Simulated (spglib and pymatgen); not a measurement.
**Sm3(Ge3Pd10)2: a form to analyse**

Space group Fm-3m (No. 225); a = 12.4618 Å, b = 12.4618 Å, c = 12.4618 Å, α = 90.00°, β = 90.00°, γ = 90.00°

```
atom  site  symmetry       x       y       z
----  ----  --------  ------  ------  ------
Sm      8c      -43m  0.2500  0.2500  0.2500
Sm      4a      m-3m  0.0000  0.0000  0.0000
Ge     24e      4m.m  0.0000  0.0000  0.2675
Pd     32f       .3m  0.3828  0.3828  0.3828
Pd     48h      m.m2  0.0000  0.1741  0.1741
```

Question: List the spots of the zero-order Laue zone for the beam along [211].

Answer: one of each Friedel pair, out to 0.47 1/Å (kinematic intensities, thin crystal, no double diffraction; above 0.5 % of the strongest):

```json
[
 {"hkl": "1 1 -3", "g (1/Å)": "0.266", "d (Å)": "3.757", "I (%)": "1.2"},
 {"hkl": "1 -3 1", "g (1/Å)": "0.266", "d (Å)": "3.757", "I (%)": "1.2"},
 {"hkl": "2 -2 -2", "g (1/Å)": "0.278", "d (Å)": "3.597", "I (%)": "2.6"},
 {"hkl": "2 0 -4", "g (1/Å)": "0.359", "d (Å)": "2.787", "I (%)": "5.7"},
 {"hkl": "2 -4 0", "g (1/Å)": "0.359", "d (Å)": "2.787", "I (%)": "5.7"},
 {"hkl": "3 -3 -3", "g (1/Å)": "0.417", "d (Å)": "2.398", "I (%)": "100"},
 {"hkl": "0 4 -4", "g (1/Å)": "0.454", "d (Å)": "2.203", "I (%)": "61"},
 {"hkl": "3 -1 -5", "g (1/Å)": "0.475", "d (Å)": "2.106", "I (%)": "9.7"},
 {"hkl": "3 -5 -1", "g (1/Å)": "0.475", "d (Å)": "2.106", "I (%)": "9.7"},
 {"hkl": "1 3 -5", "g (1/Å)": "0.475", "d (Å)": "2.106", "I (%)": "9.7"},
 {"hkl": "1 -5 3", "g (1/Å)": "0.475", "d (Å)": "2.106", "I (%)": "9.7"}
]
```

Coordinates from mp-1209001 of the Materials Project (computed, not measured). By spglib and pymatgen, symprec 0.01 Å.
